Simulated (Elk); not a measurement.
Worked example: self-consistent single point of Cd (Im-3m, 1 atom in the cell) in Elk.

Method: PBE, all-electron FP-LAPW, Elk's shipped species files, LAPW+lo basis (Elk).

```yaml
crystal:
  lattice:
    - [-1.75473, 1.75473, 1.75473]
    - [1.75473, -1.75473, 1.75473]
    - [1.75473, 1.75473, -1.75473]
  atoms:
    - { symbol: Cd, position: [0.00000, 0.00000, 0.00000] }
```

Reference input (self-consistent single point, DFT, PBE, all-electron FP-LAPW, Elk's shipped species files, LAPW+lo basis): xctype = 20; rgkmax = 7.5; stype = 1; swidth = 0.00367493 Ha; ngridk = 9 9 9; gmaxvr = 14 1/bohr; nxoapwlo = 1. This run's input differs from it in these lines:

```diff
@@ -14,2 +14,5 @@
   1
+
+rmtscf
+  0.9
```

Output (repeated stretches shortened):

```
│ Self-consistent loop started │
│ Loop number : 1 │
 total energy                :     -5596.39518992
│ Loop number : 2 │
 total energy                :     -5596.47254872
RMS change in Kohn-Sham potential (target) :   0.1064186256     (  0.1000000000E-05)
Absolute change in total energy (target)   :   0.7735879786E-01 (  0.1000000000E-03)
│ Loop number : 3 │
 total energy                :     -5596.48089554
RMS change in Kohn-Sham potential (target) :   0.1051450120     (  0.1000000000E-05)
Absolute change in total energy (target)   :   0.2768652167E-01 (  0.1000000000E-03)
│ Loop number : 4 │
   [... lines left out ...]
Absolute change in total energy (target)   :   0.3975631334E-03 (  0.1000000000E-03)
│ Loop number : 13 │
 total energy                :     -5596.08620277
RMS change in Kohn-Sham potential (target) :   0.1407541268E-06 (  0.1000000000E-05)
Absolute change in total energy (target)   :   0.1075622058E-03 (  0.1000000000E-03)
│ Loop number : 14 │
 total energy                :     -5596.08620429
RMS change in Kohn-Sham potential (target) :   0.3051809484E-07 (  0.1000000000E-05)
Absolute change in total energy (target)   :   0.2537081127E-04 (  0.1000000000E-03)
Convergence targets achieved

│ Loop number : 15 │

Energies :
 Fermi                       :     0.268046919827
 total energy                :     -5596.08620549

Density of states at Fermi energy :    27.45685243
 (states/Hartree/unit cell)

Estimated indirect band gap :   0.1651364171E-02
 from k-point     18 to k-point     18
Estimated direct band gap   :   0.1651364171E-02
 at k-point     18

Charges :
 core                        :    30.00000000
 valence                     :    18.00000000
 interstitial                :    1.930618653
 muffin-tins (core leakage)
  species :    1 (Cd)
   atom    1                 :    46.06938135     (  0.9741045016E-03)
 total in muffin-tins        :    46.06938135
 total calculated charge     :    48.00110980
 total charge                :    48.00000000
 error                       :   0.1109802735E-02

│ Self-consistent loop stopped │
```

The run converged in 15 iterations. The count includes the last loop, which Elk runs after its targets are met. Against the reference run the total energy goes up by 297 meV/atom.

The starting cell was generated: these elements placed on a structure prototype, without a prior relaxation; it need not be a known phase or ordering of this composition. Values depend on the basis (sphere radii, cutoffs, local orbitals), which need not be converged. The log's line on a gap gives a spacing of levels on this mesh, which the program prints for metals too.
